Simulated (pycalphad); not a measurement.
All values are pycalphad results on the COST 507 light-alloy database (1999) (1 atm), not direct measurements. The data set is of 1999 and partly superseded. The system is extrapolated from its subsystems; higher-order compounds may be missing. Amounts are mole fractions of atoms.

Give the equilibrium state of Mg-3.21Cu-13.88Li (at.%) at 257 °C.


```
T = 530.00 K, P = 101325 Pa, N = 1 mol of atoms
G = -22327 J/mol, H = 4294 J/mol, S = 50.23 J/(mol K)  (SER reference)
chemical potentials (J/mol): Mg -20052, Cu -45328, Li -30598
phase             fraction      x(Mg)      x(Cu)      x(Li)
HCP_A3              0.9038     0.8464   2.68e-05     0.1536
CUMG2               0.0962     0.6667     0.3333       none
```

Give the equilibrium state of Mg-3.21Cu-13.88Li (at.%) at 537 °C.


```
T = 810.00 K, P = 101325 Pa, N = 1 mol of atoms
G = -38321 J/mol, H = 15590 J/mol, S = 66.56 J/(mol K)  (SER reference)
chemical potentials (J/mol): Mg -35581, Cu -62772, Li -49035
phase             fraction      x(Mg)      x(Cu)      x(Li)
HCP_A3              0.6455     0.8482    0.00074     0.1511
LIQUID              0.3545     0.7944     0.0892     0.1164
```

Database names, with the compositions (at.%) that they take in these runs: CUMG2: Mg 67 Cu 33. HCP_A3 is hcp. An entry "none" or "no" means that the model of the phase leaves that element out.
